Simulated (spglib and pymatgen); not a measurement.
A powder of Re is trigonal.

Simulated powder pattern, Cu Kα, λ = 1.54184 Å (kinematic, ideal powder, no thermal factors, no anomalous dispersion; the 18 strongest lines at most, above 1 %, up to 2θ = 90°):

```csv
2θ (°),I/Imax (%)
37.80,37
38.62,15
40.40,51
41.75,100
43.98,87
49.54,7.5
52.79,14
60.08,10
64.09,3.5
67.70,35
72.80,20
77.51,17
80.24,4.5
80.75,1.9
81.90,42
82.80,15
84.32,14
87.34,6.2
```

Task: Index the lines and give the lattice centring and cell parameters.

Result: Centring R, a = 2.768 Å, b = 2.768 Å, c = 20.096 Å, α = 90.00°, β = 90.00°, γ = 120.00°. Lines: 37.80° (1 0 -1 1), 38.62° (0 1 -1 2), 40.40° (0009), 41.75° (1 0 -1 4), 43.98° (0 1 -1 5), 49.54° (1 0 -1 7), 52.79° (0 1 -1 8), 60.08° (1 0 -1 10), 64.09° (0 1 -1 11), 67.70° (1 1 -2 0), 72.80° (1 0 -1 13), 77.51° (0 1 -1 14), 80.24° (0 2 -2 1), 80.75° (2 0 -2 2), 81.90° (1 1 -2 9), 82.80° (0 2 -2 4), 84.32° (2 0 -2 5), 87.34° (0 0 0 18). The structure behind the pattern has space group R-3m, hexagonal axes (No. 166); the lines alone need not fix it.

Coordinates from mp-975065 of the Materials Project (computed, not measured). (spglib and pymatgen; tolerance 0.01 Å.)
